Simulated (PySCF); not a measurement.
Gas-phase reaction: 2 AlCl3.NH3 + 2 Cl = 2 AlHCl2 + N2 + 4 HCl

Method: PySCF energies plus ideal-gas RRHO corrections (1 bar). † marks an energy on the PBE0/def2-TZVP geometry and frequencies; other levels use their own. 6-31G* has spherical d functions here. Open shells (unrestricted): Cl (multiplicity 2); the rest are closed-shell singlets. Spin-orbit splitting is ignored; it lowers the true energy and changes the entropy of Cl. B3LYP is the form with VWN-RPA correlation. Adducts (AlCl3.NH3) have no counterpoise correction, and HF, PBE, BLYP, B3LYP and PBE0 lack dispersion. AlHCl2: computed as isolated molecules; such fragments, hydroxides, amides, oligomers or adducts are transient or little studied in the gas.

M06-2X/def2-TZVP† gives ΔH°(298 K) = 280 kJ.

Q: What do B3LYP/6-31G*, PBE/def2-TZVP†, ωB97X-V/def2-TZVP† give?

A: B3LYP/6-31G*: 279 kJ; PBE/def2-TZVP†: 206 kJ; ωB97X-V/def2-TZVP†: 255 kJ. For scale, ΔH°(298 K) is 280 kJ at this level, 248 kJ at ωB97M-V/def2-TZVP†, and runs from 153 to 378 kJ over the 19 levels computed.
